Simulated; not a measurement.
The program is run on a sheet of VP (4 atoms in the cell), and the run fails. The aim is a self-consistent single point with DFT, LDA (PW92), plane waves, default PAW files made with PBE.

Cell that was meant: a = 3.5277 Å, b = 4.1673 Å, c = 16.5956 Å, α = 90.00°, β = 90.00°, γ = 90.00°.

Part of the input:

Input for the program:
```yaml
    - [0.00000000, 4.16729000, 0.00000000]
    - [0.00000000, 0.00000000, 16.59556900]
  atoms:
    - { symbol: V, position_ang: [0.75000147, 0.87230131, 0.57820622], spin: 2.0 }
    - { symbol: V, position_ang: [0.25000167, 0.37230152, 0.42179298], spin: 2.0 }
    - { symbol: P, position_ang: [0.25000167, 0.50230013, 0.56083066] }
    - { symbol: P, position_ang: [0.75000147, 0.00230034, 0.43916854] }
basis:
  ecutwfc: 30.9 Ry
kpoints:
```

Output, abridged:

```
SCF iter   1: F=—  HF=-2361.378384 eV  |F-HF|=—  |Δ(HF+E_count)|=         —  Δρ=3.48e-1 (↑2.49e-1 ↓3.48e-1)  dr2=8.16e2  dr2_m=7.62e0  M=0.000 μB ∫|m|=0.054 μB  β_m=0.30  ethr=3.10e-3  ⟨swp⟩=17.8  Hψ=15118  notcnv=0
Mixer restart at iter 1: flushing history
all-band conjugate gradients solve this SCF's bands
preconditioner: auto → Resta (q_TF=auto, 1.983 Å⁻¹)
   [... lines left out ...]
Error: refused after 17 iterations: one_centre_occupation = 2.85e0 (threshold 2.00e0); read on the P atom at site 2 (counted from 0), in its partial waves of l = 0. The loop had accepted its state. The figure is how many electrons the atom's PAW partial-wave expansion lays in one spin orbital inside its sphere. Of a state that the partial waves describe, at an atom whose sphere does not reach far into another's, it is at most what a level can hold: about one, and more with the corrected tetrahedra; the threshold leaves room over one. Most likely the run has filled a ghost state, a level that the dataset's projectors bind and the atom lacks (a dataset that is sound under one [...]
```

Problem. Find the mistake and give the fix.

Solution. The fault is this: fractional positions typed under position_ang. The same three numbers mean different points as fractional and as Cartesian coordinates. To fix it, make label and numbers agree, by changing either. The run ended without a result after 17 iterations.

An input that runs soundly differs in these lines (not the only fix; some lines may just follow from the change or write a value another way):
```diff
-    - { symbol: V, position_ang: [0.75000147, 0.87230131, 0.57820622], spin: 2.0 }
-    - { symbol: V, position_ang: [0.25000167, 0.37230152, 0.42179298], spin: 2.0 }
-    - { symbol: P, position_ang: [0.25000167, 0.50230013, 0.56083066] }
-    - { symbol: P, position_ang: [0.75000147, 0.00230034, 0.43916854] }
+    - { symbol: V, position: [0.75000000, 0.87230000, 0.57820100], spin: 2.0 }
+    - { symbol: V, position: [0.25000000, 0.37230000, 0.42179900], spin: 2.0 }
+    - { symbol: P, position: [0.25000000, 0.50230000, 0.56083600] }
+    - { symbol: P, position: [0.75000000, 0.00230000, 0.43916400] }
```

With that input, the run converged in 15 iterations: free energy E − TS (on the zero of these files) -7169.9673 eV; Fermi level (on the code's own zero) 0.09 eV; pressure averaged over the cell with its vacuum -4.15 GPa; largest force (vector length) 1.475 eV/Å; size of the cell's spin moment 4.00 μB (DFT, LDA (PW92), plane waves, default PAW files made with PBE).

On the sound input: the starting cell was generated: these elements placed on a structure prototype, without a prior relaxation; it need not be a known phase or ordering of this composition. The magnetic order is the one reached from the typed start; others were not searched systematically. Forces in this geometry exceed 1 eV/Å.

These are the values that this program gave, and no reference: magnetic slabs can end in a higher state.
